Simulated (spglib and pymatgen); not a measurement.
Simulated powder pattern, Co Kα, λ = 1.79026 Å (kinematic, ideal powder, no thermal factors, no anomalous dispersion; the 14 strongest lines at most, above 1 %, up to 2θ = 90°):

```csv
2θ (°),I/Imax (%)
11.12,52
11.13,100
19.33,18
29.33,46
32.47,23
38.08,19
40.62,23
41.43,50
42.96,45
43.05,21
45.38,21
47.52,19
48.33,30
49.74,16
```

Task: To which candidate does the pattern belong?
(A) Fe2TeO5, P2₁/c (No. 14), a = 7.7770 Å, b = 5.0421 Å, c = 10.9544 Å, α = γ = 90.00°, β = 102.99°
(B) Nb4FeTe4, Pbam (No. 55), a = 10.6548 Å, b = 18.4700 Å, c = 4.8888 Å, α = β = γ = 90.00°
(C) Fe2SbTe3, Pm (No. 6), a = 5.3370 Å, b = 3.7936 Å, c = 6.3126 Å, α = γ = 90.00°, β = 90.84°
(D) Hf5FeTe3, Pnma (No. 62), a = 18.0106 Å, b = 3.6723 Å, c = 13.3154 Å, α = β = γ = 90.00°

Result: B, Nb4FeTe4, Pbam (No. 55), a = 10.6548 Å, b = 18.4700 Å, c = 4.8888 Å, α = β = γ = 90.00°

Other candidates: Fe2TeO5, DFT-relaxed, Materials Project mp-560112; Fe2SbTe3, DFT-relaxed, Materials Project mp-1224691; Hf5FeTe3, DFT-relaxed, Materials Project mp-29068.

The structure is the DFT-relaxed one (GGA, GGA+U or r2SCAN) of Materials Project entry mp-1198610. Worked out with spglib and pymatgen to 0.01 Å.
